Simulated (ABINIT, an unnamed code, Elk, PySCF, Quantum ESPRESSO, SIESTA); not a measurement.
## Code comparison for KCl (P1, 2 atoms in the cell)

Self-consistent single point.

```
CELL_PARAMETERS angstrom
      0.00000     3.14187     3.14187
      3.14187     0.00000     3.14187
      3.14187     3.14187     0.00000
ATOMIC_POSITIONS crystal
  K  0.99907 0.99961 0.99974
  Cl 0.50093 0.50039 0.50026
```

Shared settings, as the unnamed code writes them: kpoints.mp_grid.grid = 7 7 7; scf.occupations.method = fixed. Potentials and cutoffs stand in the table.

```csv
code,model,pressure (GPa),largest force (eV/Å),gap on the mesh (eV),cutoff
Quantum ESPRESSO,"PBE, PseudoDojo standard norm-conserving (PBE) pseudopotentials",0.83,0.016,5.205,75 Ry
ABINIT,"PBE, norm-conserving pseudopotentials (PseudoDojo nc-sr-05 PBE standard)",0.83,0.016,5.205,1007 eV
Elk,"PBE, all-electron FP-LAPW, Elk's shipped species files, APW+lo basis with extra local orbitals",–,–,5.188,rgkmax 7.5
unnamed code,"PBE, default PAW files",0.84,0.016,5.204,30.9 Ry
PySCF,"PBE, Gaussian basis gth-dzvp-molopt-sr, GTH pseudopotentials gth-pbe, FFT density fitting with multigrid",–,–,5.197,grid 60 Ha
SIESTA,"GGA PBE, numerical atomic orbitals TZP, PseudoDojo PBE standard norm-conserving potentials (rewritten from UPF to PSML)",1.12,0.021,5.060,grid 400 Ry
```

A dash marks a value that a program does not give, or that is left out as unsure.

Gaps are read on the mesh.

The spread over the programs that give each value: pressure within 0.29 GPa; largest force within 0.005 eV/Å; gap on the mesh within 0.145 eV.

PySCF and SIESTA use small atom-centred bases, whose incompleteness enters pressures, forces and empty levels differently from a plane-wave cutoff. Elk treats all electrons, but the usual bases taken here (sphere radii, linearisation, local orbitals, empty states) were not tested for convergence, so the values are no reference for the others. The unnamed code's pressure is given at a fixed set of plane waves, as the other plane-wave codes print theirs. In the gap, SIESTA (by 0.145) lies more than 0.12 eV from the median of the plane-wave programs.

On the base mesh (5 5 5) the same programs gave: the unnamed code pressure 0.84 GPa, gap on the mesh 5.204 eV; Quantum ESPRESSO pressure 0.83 GPa, gap on the mesh 5.205 eV; ABINIT pressure 0.83 GPa, gap on the mesh 5.205 eV; PySCF gap on the mesh 5.197 eV; Elk gap on the mesh 5.188 eV; SIESTA pressure 1.13 GPa, gap on the mesh 5.060 eV.

The starting cell comes from a database of computed structures (which also holds hypothetical and non-ambient phases and stackings), without a prior relaxation at this level. Its atoms were displaced at random from the sites of space group no. 225.

Left out of this page: GPAW (unsound by tests on forces, stress, charge or solver warnings); CP2K (on another mesh).

Keys are those of the unnamed code.
